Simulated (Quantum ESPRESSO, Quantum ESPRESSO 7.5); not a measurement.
# NaCdBr3 (cubic perovskite type): gap and tunnelling decay against the lattice constant

How does squeezing or stretching NaCdBr3 (cubic perovskite type) change its quality as a tunnel barrier?

Program: Quantum ESPRESSO 7.5. Level of theory: plane-wave DFT, PBE, GBRV ultrasoft pseudopotentials. Results are calculated unless marked as measured.

The structure was built from a prototype and need not be the compound's stable phase.

## Step 1: The structure

The structure is cubic, space group Pm-3m (No. 221). The conventional cell has a = 5.203 Å, b = 5.203 Å, c = 5.203 Å, α = 90.00°, β = 90.00°, γ = 90.00°. Na has 12 Br at 3.68 Å nearest. Nearest to Br lie 2 Cd at 2.60 Å and 4 Na at 3.68 Å. Nearest to Cd lie 6 Br at 2.60 Å. Farther neighbours and most contacts between anions are not listed.

## Step 2: SCF with pw.x, a = 5.203 Å

pwcond needs a cell whose third axis lies along the current and stands perpendicular to the other two.

Contents of a0.scf.in:

```
&control
  prefix = 'a0.scf'
  outdir = './out'
  pseudo_dir = './pseudo'
  calculation = 'scf'
  tprnfor = .true.
/
&system
  ibrav = 0
  nat = 5
  ntyp = 3
  ecutwfc = 40
  ecutrho = 200
  occupations = 'fixed'
  nbnd = 25
/
&electrons
  conv_thr = 1e-09
  mixing_beta = 0.6
  electron_maxstep = 120
/
ATOMIC_SPECIES
  Na  22.9898  na_pbe_v1.5.uspp.F.UPF
  Br  79.9040  br_pbe_v1.4.uspp.F.UPF
  Cd  112.4140  cd_pbe_v1.uspp.F.UPF
CELL_PARAMETERS angstrom
  5.20300000000000 0.00000000000000 0.00000000000000
  0.00000000000000 5.20300000000000 0.00000000000000
  0.00000000000000 0.00000000000000 5.20300000000000
ATOMIC_POSITIONS crystal
  Na  0.000000000000 0.000000000000 0.000000000000
  Br  0.500000000000 0.500000000000 0.000000000000
  Cd  0.500000000000 0.500000000000 0.500000000000
  Br  0.500000000000 0.000000000000 0.500000000000
  Br  0.000000000000 0.500000000000 0.500000000000
K_POINTS automatic
  6 6 6 0 0 0
```

Run with:

```
$ OMP_NUM_THREADS=1 mpirun -n 4 pw.x -nk 4 -in a0.scf.in > a0.scf.out
```

The log of the run:

```text
Program PWSCF v.7.5 starts
[citation notice left out]

     Parallel version (MPI & OpenMP), running on       4 processor cores
     Number of MPI processes:                 4
     Threads/MPI process:                     1

     MPI processes distributed on     1 nodes
[...]
Current dimensions of program PWSCF are:
     Max number of different atomic species (ntypx) = 10
     Max number of k-points (npk) =  40000
     Max angular momentum in pseudopotentials (lmaxx) =  4
     Message from routine setup:
     using ibrav=0 with symmetry is DISCOURAGED, use correct ibrav instead

     K-points division:     npool     =       4
     Subspace diagonalization in iterative solution of the eigenvalue problem:
     a serial algorithm will be used

     G-vector sticks info
     --------------------
     sticks:   dense  smooth     PW     G-vecs:    dense   smooth      PW
     Sum        1541    1225    357                45385    32423    5185

     Using Slab Decomposition

     bravais-lattice index     =            0
     lattice parameter (alat)  =       9.8322  a.u.
     unit-cell volume          =     950.5130 (a.u.)^3
     number of atoms/cell      =            5
     number of atomic types    =            3
     number of electrons       =        42.00
     number of Kohn-Sham states=           25
     kinetic-energy cutoff     =      40.0000  Ry
     charge density cutoff     =     200.0000  Ry
     scf convergence threshold =      1.0E-09
     mixing beta               =       0.6000
     number of iterations used =            8  plain     mixing
     Exchange-correlation= SLA  PW   PBE  PBE
                           (   1   4   3   4   0   0   0)

     celldm(1)=   9.832245  celldm(2)=   0.000000  celldm(3)=   0.000000
     celldm(4)=   0.000000  celldm(5)=   0.000000  celldm(6)=   0.000000

     crystal axes: (cart. coord. in units of alat)
               a(1) = (   1.000000   0.000000   0.000000 )
               a(2) = (   0.000000   1.000000   0.000000 )
               a(3) = (   0.000000   0.000000   1.000000 )

     reciprocal axes: (cart. coord. in units 2 pi/alat)
               b(1) = (  1.000000  0.000000  0.000000 )
               b(2) = (  0.000000  1.000000  0.000000 )
               b(3) = (  0.000000  0.000000  1.000000 )

     PseudoPot. # 1 for Na read from file:
     ./pseudo/na_pbe_v1.5.uspp.F.UPF
     Pseudo is Ultrasoft, Zval =  9.0
     Generated by new atomic code, or converted to UPF format
     Using radial grid of  819 points,  5 beta functions with:
                l(1) =   0
                l(2) =   0
                l(3) =   1
                l(4) =   1
                l(5) =   2
     Q(r) pseudized with  8 coefficients,  rinner =    1.250   1.250   1.250
                                                       1.250   1.250

     PseudoPot. # 2 for Br read from file:
     ./pseudo/br_pbe_v1.4.uspp.F.UPF
     Pseudo is Ultrasoft + core correction, Zval =  7.0
     Generated by new atomic code, or converted to UPF format
     Using radial grid of  879 points,  6 beta functions with:
                l(1) =   0
                l(2) =   0
                l(3) =   1
                l(4) =   1
                l(5) =   2
                l(6) =   2
     Q(r) pseudized with  8 coefficients,  rinner =    1.100   1.100   1.100
                                                       1.100   1.100

     PseudoPot. # 3 for Cd read from file:
     ./pseudo/cd_pbe_v1.uspp.F.UPF
     Pseudo is Ultrasoft + core correction, Zval = 12.0
     Generated by new atomic code, or converted to UPF format
     Using radial grid of  889 points,  6 beta functions with:
                l(1) =   0
                l(2) =   0
                l(3) =   1
                l(4) =   1
                l(5) =   2
                l(6) =   2
     Q(r) pseudized with  6 coefficients,  rinner =    1.000   1.000   1.000
                                                       1.000   1.000

     atomic species   valence    mass     pseudopotential
     Na                9.00    22.98980     Na( 1.00)
     Br                7.00    79.90400     Br( 1.00)
     Cd               12.00   112.41400     Cd( 1.00)

     48 Sym. Ops., with inversion, found

   Cartesian axes

     site n.     atom                  positions (alat units)
         1        Na     tau(   1) = (   0.0000000   0.0000000   0.0000000  )
         2        Br     tau(   2) = (   0.5000000   0.5000000   0.0000000  )
         3        Cd     tau(   3) = (   0.5000000   0.5000000   0.5000000  )
         4        Br     tau(   4) = (   0.5000000   0.0000000   0.5000000  )
         5        Br     tau(   5) = (   0.0000000   0.5000000   0.5000000  )

     number of k points=    20
                       cart. coord. in units 2pi/alat
        k(    1) = (   0.0000000   0.0000000   0.0000000), wk =   0.0092593
        k(    2) = (   0.0000000   0.0000000   0.1666667), wk =   0.0555556
        k(    3) = (   0.0000000   0.0000000   0.3333333), wk =   0.0555556
        k(    4) = (   0.0000000   0.0000000  -0.5000000), wk =   0.0277778
        k(    5) = (   0.0000000   0.1666667   0.1666667), wk =   0.1111111
        k(    6) = (   0.0000000   0.1666667   0.3333333), wk =   0.2222222
        k(    7) = (   0.0000000   0.1666667  -0.5000000), wk =   0.1111111
        k(    8) = (   0.0000000   0.3333333   0.3333333), wk =   0.1111111
        k(    9) = (   0.0000000   0.3333333  -0.5000000), wk =   0.1111111
        k(   10) = (   0.0000000  -0.5000000  -0.5000000), wk =   0.0277778
[...]
k(   20) = (  -0.5000000  -0.5000000  -0.5000000), wk =   0.0092593

     Dense  grid:    45385 G-vectors     FFT dimensions: (  45,  45,  45)

     Smooth grid:    32423 G-vectors     FFT dimensions: (  40,  40,  40)

     Estimated max dynamical RAM per process >      79.54 MB

     Estimated total dynamical RAM >     284.92 MB

     Check: negative core charge=   -0.000001

     Initial potential from superposition of free atoms

     starting charge      41.4936, renormalised to      42.0000

     negative rho (up, down):  2.684E-02 0.000E+00
     Starting wfcs are   26 randomized atomic wfcs

     total cpu time spent up to now is        1.2 secs

     per-process dynamical memory:    68.9 Mb

     Self-consistent Calculation

     iteration #  1     ecut=    40.00 Ry     beta= 0.60
     Davidson diagonalization with overlap
     ethr =  1.00E-02,  avg # of iterations =  5.5

     Threshold (ethr) on eigenvalues was too large:
     Diagonalizing with lowered threshold

     Davidson diagonalization with overlap
     ethr =  2.99E-04,  avg # of iterations =  3.1

     negative rho (up, down):  2.700E-02 0.000E+00

     total cpu time spent up to now is        2.0 secs

     total energy              =    -350.90444127 Ry
     estimated scf accuracy    <       0.11873395 Ry

     iteration #  2     ecut=    40.00 Ry     beta= 0.60
[...]
negative rho (up, down):  2.721E-02 0.000E+00

[...]
total energy              =    -350.92778759 Ry
     estimated scf accuracy    <       0.00841266 Ry

     iteration #  3     ecut=    40.00 Ry     beta= 0.60
[...]
negative rho (up, down):  2.722E-02 0.000E+00

[...]
total energy              =    -350.92838980 Ry
     estimated scf accuracy    <       0.00101152 Ry

     iteration #  4     ecut=    40.00 Ry     beta= 0.60
[...]
negative rho (up, down):  2.728E-02 0.000E+00

[...]
total energy              =    -350.92854034 Ry
     estimated scf accuracy    <       0.00004911 Ry

     iteration #  5     ecut=    40.00 Ry     beta= 0.60
[...]
negative rho (up, down):  2.732E-02 0.000E+00

[...]
total energy              =    -350.92856549 Ry
     estimated scf accuracy    <       0.00000270 Ry

     iteration #  6     ecut=    40.00 Ry     beta= 0.60
[...]
negative rho (up, down):  2.732E-02 0.000E+00

[...]
total energy              =    -350.92856759 Ry
     estimated scf accuracy    <       0.00000095 Ry

     iteration #  7     ecut=    40.00 Ry     beta= 0.60
[...]
negative rho (up, down):  2.732E-02 0.000E+00

[...]
total energy              =    -350.92856760 Ry
     estimated scf accuracy    <       0.00000016 Ry

     iteration #  8     ecut=    40.00 Ry     beta= 0.60
[...]
negative rho (up, down):  2.732E-02 0.000E+00

[...]
total energy              =    -350.92856768 Ry
     estimated scf accuracy    <       0.00000001 Ry

     iteration #  9     ecut=    40.00 Ry     beta= 0.60
[...]
negative rho (up, down):  2.732E-02 0.000E+00

[...]
End of self-consistent calculation

          k = 0.0000 0.0000 0.0000 (  3959 PWs)   bands (ev):

   -48.2632 -20.1636 -20.1636 -20.1636 -10.9157 -10.1428 -10.1428  -3.8192
    -3.8192  -3.8192  -3.4638  -3.4638  -0.2664  -0.2664  -0.2664   2.3633
     2.3633   2.3633   2.6180   2.6180   2.6180   4.5814   6.4662  10.2727
    10.2727

          k = 0.0000 0.0000 0.1667 (  4020 PWs)   bands (ev):

   -48.2632 -20.1637 -20.1636 -20.1636 -10.8635 -10.1595 -10.1410  -3.8326
    -3.8326  -3.8191  -3.7293  -3.4637  -0.1985  -0.1985  -0.0519   2.2126
     2.2982   2.3222   2.3222   2.5771   2.5771   5.2746   6.8373  10.1910
    10.6506

          k = 0.0000 0.0000 0.3333 (  4048 PWs)   bands (ev):

   -48.2632 -20.1638 -20.1635 -20.1635 -10.7435 -10.2066 -10.1375  -4.1811
    -3.8588  -3.8588  -3.8187  -3.4632  -0.0509  -0.0509   0.3560   1.5897
     2.1747   2.1860   2.1860   2.5385   2.5385   6.7349   7.7462   9.6469
    11.2686

          k = 0.0000 0.0000-0.5000 (  4068 PWs)   bands (ev):

   -48.2632 -20.1639 -20.1635 -20.1635 -10.6698 -10.2427 -10.1357  -4.3811
    -3.8716  -3.8716  -3.8185  -3.4630   0.0307   0.0307   0.6336   1.2309
     2.0973   2.0973   2.1160   2.5324   2.5324   7.9901   8.4284   8.8681
    11.4398

          k = 0.0000 0.1667 0.1667 (  4046 PWs)   bands (ev):

   -48.2632 -20.1636 -20.1636 -20.1635 -10.8116 -10.1646 -10.1492  -3.8471
    -3.8329  -3.8320  -3.8224  -3.6124  -0.4413  -0.1291   0.4431   1.8053
     2.1888   2.3016   2.4113   2.5164   2.7575   5.7236   7.1638  10.3883
    10.6889

          k = 0.0000 0.1667 0.3333 (  4059 PWs)   bands (ev):

   -48.2632 -20.1638 -20.1636 -20.1635 -10.6918 -10.2046 -10.1492  -4.2019
    -3.8748  -3.8585  -3.8319  -3.6622  -0.5022   0.0224   0.9850   1.3913
     1.9656   2.1924   2.4512   2.4857   2.7706   6.9660   7.9710   9.8638
    10.8798

[...]
highest occupied, lowest unoccupied level (ev):     3.6839    4.5814

!    total energy              =    -350.92856768 Ry
     estimated scf accuracy    <          1.9E-10 Ry

     The total energy is the sum of the following terms:
     one-electron contribution =    -139.93273610 Ry
     hartree contribution      =      91.18636968 Ry
     xc contribution           =    -132.48574045 Ry
     ewald contribution        =    -169.69646082 Ry

     convergence has been achieved in   9 iterations

     negative rho (up, down):  2.732E-02 0.000E+00

     Forces acting on atoms (cartesian axes, Ry/au):

     atom    1 type  1   force =     0.00000000    0.00000000    0.00000000
     atom    2 type  2   force =     0.00000000    0.00000000    0.00000000
     atom    3 type  3   force =     0.00000000    0.00000000    0.00000000
     atom    4 type  2   force =     0.00000000    0.00000000    0.00000000
     atom    5 type  2   force =     0.00000000    0.00000000    0.00000000

     Total force =     0.000000     Total SCF correction =     0.000000

[...]
=------------------------------------------------------------------------------=
   JOB DONE.
=------------------------------------------------------------------------------=
```

It took 7.1 s on 4 MPI ranks of Intel Xeon 6975P-C (Granite Rapids), shared host; peak memory 0.49 GiB; 27 s of CPU time.

Numbers from this step:

| Item | Value |
| --- | --- |
| free energy | -4774.6264 eV |
| valence top, on the run's zero | 3.684 eV |
| conduction bottom, on the run's zero | 4.581 eV |
| gap by band count | 0.8974 eV |

[end of part 1 of 4]

[Logs are printed without paths, hosts, clocks, repeated set-up lines and the standing remarks that a program may print on its own settings, such as how far it seeks lower states.]

[Hosts, paths, dates, database ids (printed as entryN), source tags and the programs' standing remarks are cut or masked in the printed files.]

[Maps of the electrostatic potential energy from the unnamed code leave out the sawtooth potential of an applied field or a dipole correction, so their vacuum need not be flat; planar profiles and work functions include it.]
